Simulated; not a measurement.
# Input and output of a self-consistent single point for a (111) slab of Cu (cut from a parent of space group no. 225; 5 atoms in the cell) (unnamed code)

Method: PBE (plane waves, PAW; the unnamed code).

This input was run:

Input for the unnamed code:
```yaml
# Cu
crystal:
  lattice:
    - [2.560313, 0.000000, 0.000000]
    - [1.280157, 2.217296, 0.000000]
    - [0.000000, 0.000000, 22.361919]
  atoms:
    - { symbol: Cu, position: [0.000000, 0.000000, 0.313032] }
    - { symbol: Cu, position: [0.333333, 0.333333, 0.406517] }
    - { symbol: Cu, position: [0.666667, 0.666667, 0.500002] }
    - { symbol: Cu, position: [0.000000, 0.000000, 0.593487] }
    - { symbol: Cu, position: [0.333333, 0.333333, 0.686968] }
basis:
  ecutwfc: 30.9 Ry
kpoints:
  mp_grid: { grid: [13, 13, 1] }
hamiltonian:
  xc: pbe
  pseudopotentials: { kind: paw }
scf:
  occupations: { method: gaussian, width: 0.0073 Ry }
output:
  forces: true
  eigenvalues: true
  stress: true
```

Output (repeated stretches shortened):

```
WARN the atoms were moved onto the symmetric positions of the space group found under crystal.symmetry.tolerance 1.0e-5 (fractional …
WARN dft: RAYON_NUM_THREADS=1 ignored (pool sized by the plan → 1); use --threads N
Pseudopotentials: kind: paw
Pseudopotential: Cu, paw, valence charge 19
Crystal: 5 atoms, lattice volume = 126.948 Å³
Basis set: ecut = 420.4159175005146 eV, 2541 PW (Γ), exchange–correlation on 36×36×300 points (8 copies of the dense FFT grid, shifted against one another)
Bands: 57, of which v1, the nominal top of the filled ones, is band 48 counted from 1 (47 counted from 0)
Symmetry: 12 space group operations
Space group: P-3m1 (ITA 164), of the structure as read, at distance tolerance 5.0e-5 Å
k-points: 21 of 169
Initial density: superposition of atomic densities (neutral atoms: chi_scale 0, normalization atom), corrected by the library's trained network
Initial wavefunctions: pseudopotential atomic-orbital guess
Eigensolver: davidson
Functional: x = pbe(κ = 0.804, μ = 0.2195149727645171), c = pbe(β = 0.06672455060314922)
SCF iter   1: F=—  HF=-33124.950264 eV  |F-HF|=—  |Δ(HF+E_count)|=         —  Δρ=1.49e-3  dr2=2.85e-2  ethr=1.77e-3  ⟨swp⟩=7.6  Hψ=4863  notcnv=0  defer=22
all-band conjugate gradients solve this SCF's bands
preconditioner: auto → LDOS
SCF iter   2: F=—  HF=-33124.953358 eV  |F-HF|=—  |Δ(HF+E_count)|=   3.09e-3  Δρ=3.19e-3  dr2=9.00e-3  ethr=3.00e-5  ⟨swp⟩=2.2  Hψ=2193  notcnv=0  defer=40
SCF iter   3: F=—  HF=-33124.952068 eV  |F-HF|=—  |Δ(HF+E_count)|=   1.29e-3  Δρ=1.70e-3  dr2=2.30e-3  ethr=9.48e-6  ⟨swp⟩=2.0  Hψ=2009  notcnv=0  defer=40
SCF iter   4: F=—  HF=-33124.951695 eV  |F-HF|=—  |Δ(HF+E_count)|=   3.73e-4  Δρ=3.43e-4  dr2=2.05e-4  ethr=2.42e-6  ⟨swp⟩=2.4  Hψ=1745  notcnv=0  defer=40
SCF iter   5: F=—  HF=-33124.951709 eV  |F-HF|=—  |Δ(HF+E_count)|=   1.35e-5  Δρ=1.93e-4  dr2=4.39e-5  ethr=2.16e-7  ⟨swp⟩=2.1  Hψ=1739  notcnv=0  defer=40
SCF iter   6: F=—  HF=-33124.951667 eV  |F-HF|=—  |Δ(HF+E_count)|=   4.20e-5  Δρ=1.11e-4  dr2=1.36e-5  ethr=4.62e-8  ⟨swp⟩=2.0  Hψ=1708  notcnv=0  defer=40
SCF iter   7: F=—  HF=-33124.951666 eV  |F-HF|=—  |Δ(HF+E_count)|=   1.63e-7  Δρ=2.31e-5  dr2=1.02e-6  ethr=1.43e-8  ⟨swp⟩=2.0  Hψ=1679  notcnv=0  defer=40
SCF iter   8: F=—  HF=-33124.951667 eV  |F-HF|=—  |Δ(HF+E_count)|=   9.43e-7  Δρ=5.31e-5  dr2=2.17e-6  ethr=1.07e-9  ⟨swp⟩=3.1  Hψ=2667  notcnv=0  defer=40
SCF iter   9: F=-33124.951667 eV  HF=-33124.951667 eV  |F-HF|=4.71e-8  |Δ(HF+E_count)|=   4.41e-7  Δρ=9.28e-6  dr2=9.74e-8  ethr=1.05e-10  ⟨swp⟩=11.6  Hψ=6566  notcnv=0
SCF 1 converged in 9 iterations: F = -33124.951667 eV  dr2 = 9.74e-8
SCF converged after 9 iterations
Free energy (F): -33124.951667 eV
Harris-Foulkes:  -33124.951667 eV  (|F-HF|=4.71e-8)
Internal energy: -33124.944909 eV  (E = F + TS)
E sigma→0 (E₀):  -33124.948288 eV
Entropy (-TS):   -0.006758 eV (-1.352 meV/atom)
Fermi energy:    5.333943 eV
--- Per-component energies (eV) ---
  E_band       = -2875.776693
  E_kinetic    = 1498.168820
  E_local      = -176649.269258  (includes V_loc(G=0)·N_el)
  E_nonlocal   = 1954.177339
  E_hartree    = 86581.860704
  E_xc         = -445.230067
  E_vxc        = -574.311821  (∫ρ·V_xc dr)
  E_paw        = -8319.317309  (= ΣΔE_a)
  E_vpaw       = -2268.391575  (= ΣTr[D̂ρ^β])
  E_aug_tail   = 0.001378  (compensation charges beyond the density's cutoff)
  E_ewald      = 62254.663484
  E_smearing   = -0.006758  (= −TS)
  E_closure    = -0.000000  (closes the sum)
  Σ components = -33124.951667   (vs F -33124.951667, Δ=0.00e0)
--- Forces (eV/Å), atoms counted from 1 ---
  atom   1  Cu     0.00000000     0.00000000     0.01854204
  atom   2  Cu    -0.00000000    -0.00000000    -0.04068967
  atom   3  Cu    -0.00000000     0.00000000     0.00000000
  atom   4  Cu     0.00000000     0.00000000     0.04068967
  atom   5  Cu    -0.00000000    -0.00000000    -0.01854204
  max |Σ_I F_I| component: 6.94e-18 eV/Å
--- Stress (GPa, compression-positive) ---
       -1.286106      -0.000000       0.000000
       -0.000000      -1.286106       0.000000
        0.000000      -0.000000       0.019526
  P = ⅓ Tr σ = -0.8509 GPa (-8.509 kbar)
  The stress holds the Pulay correction. Without it, at fixed plane waves, as pw.x and ABINIT print it: P = -0.9089 GPa
--- Band table (eV; the first three rows and the last of 21) ---
  k-point 0: bands = ["-107.3339", "-107.2808", "-107.2804", "-106.9930", "-106.9930", "-64.7137", "-64.6719", "-64.6719", "-64.6598", "-64.6341", "-64.6082", "-64.6082", "-64.6077", "-64.6077", "-64.3580", "-64.3580", "-64.3580", "-64.3580", [...]
  k-point 1: bands = ["-107.3334", "-107.2803", "-107.2799", "-106.9925", "-106.9924", "-64.7123", "-64.6777", "-64.6731", "-64.6579", "-64.6348", "-64.6124", "-64.6122", "-64.6093", "-64.6088", "-64.3625", "-64.3625", "-64.3591", "-64.3591", [...]
  k-point 2: bands = ["-107.3319", "-107.2788", "-107.2785", "-106.9910", "-106.9910", "-64.7087", "-64.6917", "-64.6764", "-64.6550", "-64.6376", "-64.6253", "-64.6225", "-64.6126", "-64.6119", "-64.3751", "-64.3751", "-64.3623", "-64.3623", [...]
  k-point 20: bands = ["-107.3236", "-107.2708", "-107.2708", "-106.9830", "-106.9830", "-64.7368", "-64.7248", "-64.6936", "-64.6701", "-64.6636", "-64.6582", "-64.6494", "-64.6450", "-64.6442", "-64.4192", "-64.4192", "-64.4076", "-64.4076", [...]
```

The run converged in 9 iterations.

The starting cell has typed, rounded lattice constants, without a prior relaxation at this level. The slab is cut from that crystal, and its faces are unrelaxed. Its lattice was rescaled by up to half a per cent. Spin polarisation is off.
